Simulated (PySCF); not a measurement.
Gas-phase reaction: 2 GaCl2NH2 + GaCl + GaCl3 = N2 + 4 GaHCl2

Energies from PySCF (xtb for GFN2), thermal terms from the rigid-rotor harmonic-oscillator model, ideal gas at 1 bar. † marks an energy on the PBE0/def2-TZVP geometry and frequencies; other levels use their own. CCSD(T) freezes the core. 6-31G* has spherical d functions here. All species are closed-shell singlets. Ga: all electrons, no relativistic terms. GaCl2NH2, GaHCl2: computed as isolated molecules; such fragments, hydroxides, amides, oligomers or adducts are transient or little studied in the gas. CCSD(T) isn't extrapolated to the basis-set limit. Warning, point group unlike the PBE0 one: GaCl2NH2 (GFN2-xTB).

GFN2-xTB gives ΔH°(298 K) = 300 kJ.

Problem. What do LDA/def2-TZVP†, CCSD(T)/def2-SVP†, HF/6-31G* give?

Solution. LDA/def2-TZVP†: 205 kJ; CCSD(T)/def2-SVP†: 83 kJ; HF/6-31G*: 35 kJ. For scale, ΔH°(298 K) is 300 kJ at this level, 130 kJ at ωB97M-V/def2-TZVP†, and runs from 35 to 300 kJ over the 20 levels computed († marks an energy on the PBE0/def2-TZVP geometry).
